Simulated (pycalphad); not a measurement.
Computed with pycalphad from the COST 507 light-alloy database (1999), at 1 atm. These are 1990s assessments: newer ones move some temperatures and phases. Amounts are mole fractions of atoms.

**Question.** Give the equilibrium state of Cu-96.1Y (at.%) at 677 °C.

**Answer.** HCP_A3, fraction 0.922, with >99.99 Y at.%; CUY, fraction 0.078, with 50.0 Y at.%.

**Question.** Give the equilibrium state of Cu-96.1Y (at.%) at 1027 °C.

**Answer.** HCP_A3, fraction 0.873, with >99.99 Y at.%; LIQUID, fraction 0.127, with 69.4 Y at.%.

Database names, with the compositions (at.%) that they take in these runs: CUY: Cu 50 Y 50. HCP_A3 is hcp.
